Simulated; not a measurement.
CH4Si, SMILES `C=[SiH2]` (charge 0, multiplicity 1).

Cartesian coordinates (Å):
SMILES: C=[SiH2]
```xyz
6

C     -0.7703    -0.4243     0.2791
Si     0.6497     0.3579    -0.2354
H     -1.0390    -1.4161    -0.0609
H     -1.4660     0.0362     0.9685
H      1.0234     1.7073     0.2220
H      1.6021    -0.2609    -1.1733
```
Charge 0, multiplicity 1.

The restricted HF start is unstable towards unrestricted orbitals.

Q: Give the natural occupations of the active orbitals, the CASSCF energy and the corrected energy for frozen-core fic-MRCISD+Q@CASSCF(12e,12o)/cc-pVTZ // B3LYP-D3(BJ)/def2-TZVP.

A: 
```
Item                                                                                     Result
-----------------------  ----------------------------------------------------------------------
natural occupations      1.98, 1.98, 1.98, 1.97, 1.97, 1.93, 0.07, 0.04, 0.02, 0.02, 0.02, 0.02
CASSCF energy                                                                      -329.2144 Ha
corrected energy                                                                   -329.4254 Ha
weight of the reference                                                                   0.929
```
